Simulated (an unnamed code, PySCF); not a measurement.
CH6AlAsO, SMILES [AsH2][Al]([OH])[CH3]. Atoms are numbered in the order given.

```xyz
10

Al     0.7708     0.6099    -0.1496
As    -1.1918    -0.8047     0.0482
H     -0.3177    -2.0537     0.0125
H     -1.3814    -0.7998    -1.4672
C      0.9025     2.1117    -1.3926
H      1.1260     1.7449    -2.4094
H      1.6902     2.8323    -1.1203
H     -0.0528     2.6581    -1.4584
O      2.0127     0.2142     0.9560
H      2.8420     0.6812     1.0701
```
Charge 0, spin multiplicity 1.

Geometry optimised at PBE0-D3(BJ)/def2-SVP. The structure was generated by enumeration; whether it is a known compound was not checked. Other conformers were not sampled.

Two levels are set side by side: PBE-D3(BJ)/def2-SVP (unnamed code) and PBE0-D3(BJ)/def2-SVP (unnamed code). Each level has its own optimised geometry; the coordinates shown are those of the second. Frequencies come from the Hessian of PySCF at each geometry. Differences are taken from unrounded values.

```json
[
 {"quantity": "mean bond length (Å)", "PBE0-D3(BJ)": "1.490", "PBE-D3(BJ)": "1.503", "PBE-D3(BJ) minus PBE0-D3(BJ)": "0.013"},
 {"quantity": "bond Al1–As2 (Å)", "PBE0-D3(BJ)": "2.427", "PBE-D3(BJ)": "2.446", "PBE-D3(BJ) minus PBE0-D3(BJ)": "0.019"},
 {"quantity": "bond Al1–C5 (Å)", "PBE0-D3(BJ)": "1.954", "PBE-D3(BJ)": "1.966", "PBE-D3(BJ) minus PBE0-D3(BJ)": "0.012"},
 {"quantity": "bond Al1–O9 (Å)", "PBE0-D3(BJ)": "1.709", "PBE-D3(BJ)": "1.727", "PBE-D3(BJ) minus PBE0-D3(BJ)": "0.018"},
 {"quantity": "bond As2–H3 (Å)", "PBE0-D3(BJ)": "1.525", "PBE-D3(BJ)": "1.541", "PBE-D3(BJ) minus PBE0-D3(BJ)": "0.016"},
 {"quantity": "bond As2–H4 (Å)", "PBE0-D3(BJ)": "1.527", "PBE-D3(BJ)": "1.543", "PBE-D3(BJ) minus PBE0-D3(BJ)": "0.016"},
 {"quantity": "bond C5–H6 (Å)", "PBE0-D3(BJ)": "1.104", "PBE-D3(BJ)": "1.111", "PBE-D3(BJ) minus PBE0-D3(BJ)": "0.008"},
 {"quantity": "bond C5–H7 (Å)", "PBE0-D3(BJ)": "1.102", "PBE-D3(BJ)": "1.109", "PBE-D3(BJ) minus PBE0-D3(BJ)": "0.008"},
 {"quantity": "bond C5–H8 (Å)", "PBE0-D3(BJ)": "1.103", "PBE-D3(BJ)": "1.111", "PBE-D3(BJ) minus PBE0-D3(BJ)": "0.008"},
 {"quantity": "bond O9–H10 (Å)", "PBE0-D3(BJ)": "0.959", "PBE-D3(BJ)": "0.970", "PBE-D3(BJ) minus PBE0-D3(BJ)": "0.012"},
 {"quantity": "highest harmonic wavenumber (cm⁻¹)", "PBE0-D3(BJ)": "3978", "PBE-D3(BJ)": "3800", "PBE-D3(BJ) minus PBE0-D3(BJ)": "-178"},
 {"quantity": "mean harmonic wavenumber (cm⁻¹)", "PBE0-D3(BJ)": "1186", "PBE-D3(BJ)": "1146", "PBE-D3(BJ) minus PBE0-D3(BJ)": "-40"},
 {"quantity": "zero-point energy (kcal/mol)", "PBE0-D3(BJ)": "40.69", "PBE-D3(BJ)": "39.33", "PBE-D3(BJ) minus PBE0-D3(BJ)": "-1.36"}
]
```

GGA bonds tend to be longer and softer than those of functionals with exact exchange. Differences between two approximate levels are no errors against the true value.
